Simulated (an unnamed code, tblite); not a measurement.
Dissociation curve of SMILES C=S (CH2S), singlet. The C1–S4 bond (C1 also carries H, H; S4 carries nothing else) is pulled apart rigidly from the PBE0/def2-TZVP optimised geometry.

Levels of theory: GFN2-xTB, 300 K electronic temperature (tblite); MRCISD+Q = FIC MRCISD+Q on CASSCF(12,10)/cc-pVTZ, frozen core run with the unnamed code.

Energies relative to the lowest point of each curve near equilibrium, in eV; the last columns give the difference from MRCISD+Q:

| R / Å | GFN2-xTB | MRCISD+Q | GFN2-xTB − MRCISD+Q |
|---|---|---|---|
| 1.20 | 9.272 | 8.339 | 0.933 |
| 1.27 | 5.296 | 5.002 | 0.294 |
| 1.35 | 2.518 | 2.536 | -0.019 |
| 1.43 | 0.980 | 1.079 | -0.099 |
| 1.51 | 0.239 | 0.314 | -0.075 |
| 1.54 | 0.103 | 0.158 | -0.054 |
| 1.60 | 0.000 | 0.006 | -0.006 |
| 1.64 | 0.028 | 0.000 | 0.028 |
| 1.69 | 0.143 | 0.075 | 0.068 |
| 1.76 | 0.412 | 0.294 | 0.118 |
| 1.86 | 0.931 | 0.754 | 0.176 |
| 1.96 | 1.529 | 1.305 | 0.224 |
| 2.19 | 2.933 | 2.619 | 0.313 |
| 2.41 | 4.107 | 3.707 | 0.401 |
| 2.67 | 5.193 | 4.630 | 0.563 |
| 2.89 | 5.858 | 5.102 | 0.756 |
| 3.17 | 6.246 | 5.412 | 0.834 |
| 3.52 | 6.345 | 5.570 | 0.775 |
| 3.90 | 6.375 | 5.631 | 0.744 |
| 4.35 | 6.388 | 5.656 | 0.732 |
| 4.75 | — | 5.663 | — |
| 5.69 | — | 5.669 | — |

GFN2-xTB is furthest from MRCISD+Q at 1.20 (0.933 eV, above); its mean absolute difference over the points is 0.361 eV.

A dash means that the run gave no value there, or that the column was ended at a point which the program doubted or which failed a test of continuity chosen for this set; such a test can also cut sound points.
